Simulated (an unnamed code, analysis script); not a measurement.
Computed results, one entry a study. Some values are withheld and marked by numbers in brackets.

### MnPd: spin spirals and exchange

The structure is tetragonal, space group P4/mmm (No. 123). The conventional cell has a = 2.877 Å, b = 2.877 Å, c = 3.585 Å, α = 90.00°, β = 90.00°, γ = 90.00°. Nearest to Mn lie 8 Pd at 2.71 Å and 4 Mn at 2.88 Å. Nearest to Pd lie 8 Mn at 2.71 Å and 4 Pd at 2.88 Å. Farther neighbours are not listed.

```
Mn Pd
1.0
     2.87700    0.00000    0.00000
     0.00000    2.87700    0.00000
     0.00000    0.00000    3.58500
Mn Pd
1 1
Direct
  0.00000 0.00000 0.00000
  0.50000 0.50000 0.50000
```

- method: LDA, PAW set soft_2 (files made for PBE); spin spirals by the generalised Bloch theorem, no spin–orbit coupling (and 3 further levels or steps)
- program: the unnamed code and analysis script 1
- settings of one run: cutoff 420 eV, 12×12×12 k-mesh, Fermi-Dirac occupations, smearing width 0.05 eV, cone angle 90 °, wavevectors 11, starting moments 3.79 0 μB
- notes: No spin model is given, since a fit of a few shells misses single points by over 4 % of their range.
- lowest point of the path: [1]
- highest point: 15.1 meV a magnetic atom

Q: Give the missing entries.

[1] lowest point of the path (MnPd): q = (0.5, 0.5, 0), -284 meV a magnetic atom from q = 0. The state at q = (0.5, 0.5, 0) lies 284 meV a magnetic atom below the ferromagnetic start, so that start is not the lowest state; a flat spiral with q made of halves, on one magnetic atom a cell, is a collinear order of a doubled cell.

Wall times in the study that this comes from, which may hold more runs than are used here (unnamed code, MnPd, 2 atoms, cutoff 420 eV), on shared hosts:

| run | level | k-mesh | hardware | runs | wall time |
| --- | --- | --- | --- | --- | --- |
| SCF | LDA with dispersion, spin spiral | 12×12×12 | 4 threads of Arm Neoverse V2 | 1 | 52 s |
| SCF | LDA, spin-polarised | 10×10×8 | 1 thread of Arm Neoverse V2 | 1 | 11 s |
| SCF, from a saved state | LDA, spin-polarised | 13×13×11 | 4 threads of Arm Neoverse V2 | 1 | 2.5 s |
| SCF, from a saved state | LDA, spin spiral | 12×12×12 | 1 thread of Arm Neoverse V2 | 11 | 48 s to 4.3 min each |

Each time is that of one step. Some steps read the files of earlier runs, which need not all be listed here.

[Logs and program files are shortened in this print: banners, set-up blocks, solver, clock and traceback lines can be left out without a mark of their own.]

[Logs are printed without paths, hosts, clocks, repeated set-up lines and the standing remarks that a program may print on its own settings, such as how far it seeks lower states.]

[Hosts, paths, dates, database ids (printed as entryN), source tags and the programs' standing remarks are cut or masked in the printed files.]
